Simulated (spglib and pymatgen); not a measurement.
This cell was written in a non-standard basis with a shifted origin.

```xyz
14
Lattice="8.7019 6.4024 -6.5952 3.8360 4.1824 -8.1293 -0.8765 5.8507 -5.6864" Properties=species:S:1:pos:R:3 pbc="T T T"
Ba     4.6855     6.9924    -8.1143
Fe     7.2029    11.6846   -12.7991
Fe     1.6938     5.4662    -6.5068
Fe     2.1681     2.3002    -3.4297
Fe     7.6772     8.5186    -9.7219
O      9.9092    13.6347   -17.3874
O      1.4927     6.8086    -7.8115
O      7.8783     7.1763    -8.4173
O      8.8295    10.7784   -13.2381
O      5.6572    10.5695   -12.9641
O      7.5498     7.5977   -11.3939
O      3.2978     4.5324    -6.9706
O      4.3775     7.3888   -11.1198
Sr     4.2472     9.9177   -10.9575
```

What is the symmetry of this crystal? Give space group, standard cell and sites.

Trigonal, point group -3m, Pearson symbol hP14; the primitive cell holds 14 atoms. Sites, in one of the equivalent choices of origin:

Space group P-31m (No. 162); a = b = 5.564 Å, c = 8.206 Å, α = β = 90.00°, γ = 120.00°

```csv
atom,site,symmetry,x,y,z
Ba,1a,-3.m,0.0000,0.0000,0.0000
Sr,1b,-3.m,0.0000,0.0000,0.5000
Fe,4h,3..,0.3333,0.6667,0.2294
O,6k,..m,0.3378,0.3378,0.7077
O,2c,3.2,0.3333,0.6667,0.0000
```

Coordinates from mp-22427 of the Materials Project (computed, not measured). Worked out with spglib and pymatgen to 0.01 Å.
